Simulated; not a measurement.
C2H6Si, SMILES `C[C][SiH3]` (lower triplet) (charge 0, multiplicity 3). This triplet lies 0.64 eV below the relaxed singlet at the level frozen-core CCSD(T)/cc-pVTZ // B3LYP-D3(BJ)/def2-TZVP.

These are the program with LC-ωPBE/cc-pVTZ // B3LYP-D3(BJ)/def2-TZVP values and carry that method's errors.

Input for the program:
```yaml
crystal:
  periodic: [false, false, false]
  atoms:
    - { symbol: C, position_ang: [-1.608184, -0.196446, -0.054155] }
    - { symbol: C, position_ang: [-0.196697, 0.027783, -0.314233] }
    - { symbol: Si, position_ang: [1.565468, 0.198391, 0.011057] }
    - { symbol: H, position_ang: [-2.018935, 0.545102, 0.645251] }
    - { symbol: H, position_ang: [-1.791884, -1.1885, 0.381544] }
    - { symbol: H, position_ang: [-2.204715, -0.134739, -0.972943] }
    - { symbol: H, position_ang: [1.837686, 1.316798, 0.954314] }
    - { symbol: H, position_ang: [2.286509, 0.475779, -1.254681] }
    - { symbol: H, position_ang: [2.130754, -1.04417, 0.603846] }
basis:
  gaussian: { orbitals: cc-pVTZ }
hamiltonian:
  xc: lc_wpbe
magnetization:
  spin_polarized: true
  initial_magnetization: 2
```

Output:

```
Functional definition: LC-wPBE
963 factors; their error is unknown
340 factors; integrals over basis functions are off by at most 2.6e-5 eV
mean field evaluation 1: about -10040.8410 eV, gradient 2.1e1 eV
mean field evaluation 2: about -10042.3465 eV, gradient 1.3e1 eV
mean field evaluation 4: about -10043.2660 eV, gradient 5.0e-1 eV
mean field evaluation 8: about -10043.2388 eV, gradient 1.9e-1 eV
mean field evaluation 16: about -10043.2390 eV, gradient 3.9e-5 eV
mean field -10043.23899302 eV, -369.0822254417 hartree, gradient 3.9e-5 eV, S^2 2.011838; 0 other end points of the search recorded, 0 dependent functions left out
reference -10043.23899303 eV, -369.0822254420 hartree; 17, 15 occupied and 161, 163 virtual orbitals, 963 factors
Total energy: -10043.23899303 eV, -369.0822254420 hartree
```
